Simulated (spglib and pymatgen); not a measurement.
# NaZr2PdF11: one structure

An unreduced description of a crystal follows.

```xyz
15
Lattice="-5.3705 0.7451 -10.0544 -6.5738 1.1968 -4.3366 1.0169 5.5628 7.5321" Properties=species:S:1:pos:R:3 pbc="T T T"
F     -7.6605     5.8451    -3.2713
F     -4.4272     0.8526    -6.3951
F     -6.1231     3.8565    -6.9157
F     -5.3369     4.0779    -3.3429
F     -4.9469     4.4664    -0.4493
F    -10.3741     7.2237    -6.0933
F     -0.9876     0.7022    -0.9391
F     -8.8915     4.6797    -5.7420
F     -3.6410     1.0740    -2.8224
F     -8.7765     4.2283    -8.7989
F     -7.4464     1.4476    -8.3326
Na    -4.8821     2.4653    -4.8690
Pd    -8.1689     3.0636    -7.0373
Zr    -5.8979     5.5261    -2.1062
Zr    -2.8493     4.9672    -0.0997
```

Question: Determine the space group and list the independent atoms.

Answer: Monoclinic, point group 2/m, Pearson symbol mS30; the primitive cell holds 15 atoms. Sites, in one of the equivalent choices of origin:

Space group C2/m (No. 12); a = 9.419 Å, b = 6.976 Å, c = 7.966 Å, α = 90.00°, β = 115.83°, γ = 90.00°

| atom | site | symmetry | x | y | z |
|---|---|---|---|---|---|
| Na | 2a | 2/m | 0.0000 | 0.0000 | 0.0000 |
| Zr | 4i | m | 0.0003 | 0.5000 | 0.2319 |
| Pd | 2c | 2/m | 0.5000 | 0.5000 | 0.5000 |
| F | 8j | 1 | 0.0097 | 0.2101 | 0.2997 |
| F | 2d | 2/m | 0.0000 | 0.5000 | 0.5000 |
| F | 4g | 2 | 0.0000 | 0.3325 | 0.0000 |
| F | 4i | m | 0.2583 | 0.0000 | 0.6499 |
| F | 4i | m | 0.2662 | 0.0000 | 0.1104 |

Structure: Materials Project mp-16291, relaxed with DFT. Worked out with spglib and pymatgen to 0.01 Å.
